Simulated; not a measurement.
Input:
A basis named .json is the Basis Set Exchange file of that set.

Input for the program:
```yaml
crystal:
  periodic: [false, false, false]
  atoms:
    - {symbol: C, position_ang: [1.61867528, 0.01151370, -0.05790463]}
    - {symbol: C, position_ang: [0.15210933, 0.08235962, 0.04169663]}
    - {symbol: C, position_ang: [-0.93394338, 0.66228183, 0.42136136]}
    - {symbol: C, position_ang: [-1.12049636, -0.63362996, -0.32277600]}
    - {symbol: H, position_ang: [1.98897337, -0.90367361, 0.41198806]}
    - {symbol: H, position_ang: [1.92841166, -0.02334365, -1.10591988]}
    - {symbol: H, position_ang: [2.09549333, 0.86826272, 0.41995368]}
    - {symbol: H, position_ang: [-1.43204361, 1.47774204, 0.91417112]}
    - {symbol: H, position_ang: [-1.40800904, -1.53412646, 0.22085169]}
    - {symbol: H, position_ang: [-1.47089492, -0.62001220, -1.35530879]}
basis:
  gaussian:
    orbitals: cc-pVTZ
    fitting: {mean_field: def2-universal-jkfit, correlation: cc-pVTZ-RIFIT.json}
magnetization: {spin_polarized: false}
correlation: {method: mp2, electrons: outside_noble_gas}
```

Question: Predict the final energy.

Answer: -155.58301 Eh (RI-MP2/cc-pVTZ). The basis has 204 functions.
